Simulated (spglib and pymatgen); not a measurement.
YbMn₂O₅ structure problem

Space group Pbam (No. 55); a = 7.060 Å, b = 8.462 Å, c = 5.846 Å, α = β = γ = 90.00°

```
atom  site  symmetry       x       y       z
----  ----  --------  ------  ------  ------
Yb      4g       ..m  0.1272  0.1701  0.0000
Mn      4f       ..2  0.0000  0.5000  0.2457
Mn      4h       ..m  0.4089  0.3473  0.5000
O       8i         1  0.3889  0.2064  0.2475
O       4e       ..2  0.0000  0.0000  0.2874
O       4h       ..m  0.1534  0.4127  0.5000
O       4g       ..m  0.1650  0.4446  0.0000
```

Q: List the spots of the zero-order Laue zone for the beam along [110].

A: one of each Friedel pair, out to 0.68 1/Å (kinematic intensities, thin crystal, no double diffraction; above 0.5 % of the strongest):

```csv
hkl,g (1/Å),d (Å),I (%)
001,0.171,5.846,11
002,0.342,2.923,21
2 -2 0,0.369,2.711,8.5
1 -1 2,0.389,2.573,19
1 -1 -2,0.389,2.573,19
2 -2 2,0.503,1.988,13
2 -2 -2,0.503,1.988,13
003,0.513,1.949,5.2
1 -1 3,0.545,1.834,1.2
1 -1 -3,0.545,1.834,1.2
3 -3 0,0.553,1.807,3.0
3 -3 1,0.579,1.726,7.6
3 -3 -1,0.579,1.726,7.6
3 -3 2,0.651,1.537,23
3 -3 -2,0.651,1.537,23
004,0.684,1.462,100
```

The structure is the DFT-relaxed one (GGA, GGA+U or r2SCAN) of Materials Project entry mp-704504. By spglib and pymatgen, symprec 0.01 Å.
